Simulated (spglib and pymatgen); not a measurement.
GdVO$_{4}$ in I4₁/amd

```cif
data_Gd4O16V4
_chemical_formula_sum 'Gd4 V4 O16'
_space_group_name_H-M_alt 'I41/amd :1'
_space_group_IT_number 141
_space_group_name_Hall 'I 4bw 2bw -1bw'
_cell_length_a 7.22413
_cell_length_b 7.22413
_cell_length_c 6.35368
_cell_angle_alpha 90.000
_cell_angle_beta 90.000
_cell_angle_gamma 90.000
loop_
_atom_site_label
_atom_site_type_symbol
_atom_site_symmetry_multiplicity
_atom_site_Wyckoff_symbol
_atom_site_fract_x
_atom_site_fract_y
_atom_site_fract_z
_atom_site_occupancy
Gd1 Gd 4 b 0.00000 0.00000 0.50000 1
V1 V 4 a 0.00000 0.00000 0.00000 1
O1 O 16 h 0.18278 0.00000 0.17271 1
```

**Question.** What layers does a cut along (001) meet, and what is the surface unit cell?

**Answer.** Surface mesh 7.224 Å × 7.224 Å, angle 90.0°, area 52.19 Å². The stacking repeats (up to a lateral shift) every 3.177 Å. Layers (atoms within 0.1 Å grouped), per mesh:

```tsv
layer	height (Å)	atoms	formal charge	gap to next (Å)
1	0.00	O2	-4	0.49
2	0.49	Gd V	+8	0.49
3	0.98	O2	-4	0.61
4	1.59	O2	-4	0.49
5	2.08	Gd V	+8	0.49
6	2.57	O2	-4	0.61
```

With formal charges Gd +3, V +5, O -2: the layers are charged, but a repeat unit that starts at layer 1 has no dipole, Tasker type II (non-polar for that cut).

The structure is the DFT-relaxed one (GGA, GGA+U or r2SCAN) of Materials Project entry mp-22024. Worked out with spglib and pymatgen to 0.01 Å.
